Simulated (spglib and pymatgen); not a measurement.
# NaGaCl$_{4}$: a form to analyse

Consider the following.

```
NaGaCl4
1.0
    6.17621     0.00000     0.00000
    0.00000     9.80326     0.00000
    0.00000     0.00000    10.26203
Na Ga Cl
4 4 16
Direct
  0.93740   0.96326   0.37196
  0.56260   0.03674   0.87196
  0.43740   0.53674   0.62804
  0.06260   0.46326   0.12804
  0.03707   0.76407   0.78727
  0.46293   0.23593   0.28727
  0.53707   0.73593   0.21273
  0.96293   0.26407   0.71273
  0.17453   0.77116   0.59074
  0.32547   0.22884   0.09074
  0.67453   0.72884   0.40926
  0.82547   0.27116   0.90926
  0.13962   0.94072   0.90089
  0.36038   0.05928   0.40089
  0.63962   0.55928   0.09911
  0.86038   0.44072   0.59911
  0.68311   0.75931   0.78352
  0.81689   0.24069   0.28352
  0.18311   0.74069   0.21648
  0.31689   0.25931   0.71648
  0.17632   0.57854   0.87387
  0.32368   0.42146   0.37387
  0.67632   0.92146   0.12613
  0.82368   0.07854   0.62613
```

Question: What is the symmetry of this crystal? Give space group, standard cell and sites.

Answer: Orthorhombic, point group 222, Pearson symbol oP24; the primitive cell holds 24 atoms. Sites, in one of the equivalent choices of origin:

Space group P2₁2₁2₁ (No. 19); a = 6.176 Å, b = 9.803 Å, c = 10.262 Å, α = β = γ = 90.00°

| atom | site | symmetry | x | y | z |
|---|---|---|---|---|---|
| Na | 4a | 1 | 0.0626 | 0.4633 | 0.1280 |
| Ga | 4a | 1 | 0.4629 | 0.2359 | 0.2873 |
| Cl | 4a | 1 | 0.3255 | 0.2288 | 0.0907 |
| Cl | 4a | 1 | 0.3604 | 0.0593 | 0.4009 |
| Cl | 4a | 1 | 0.1831 | 0.7407 | 0.2165 |
| Cl | 4a | 1 | 0.3237 | 0.4215 | 0.3739 |

Structure: Materials Project mp-1190761, relaxed with DFT. By spglib and pymatgen, symprec 0.01 Å.
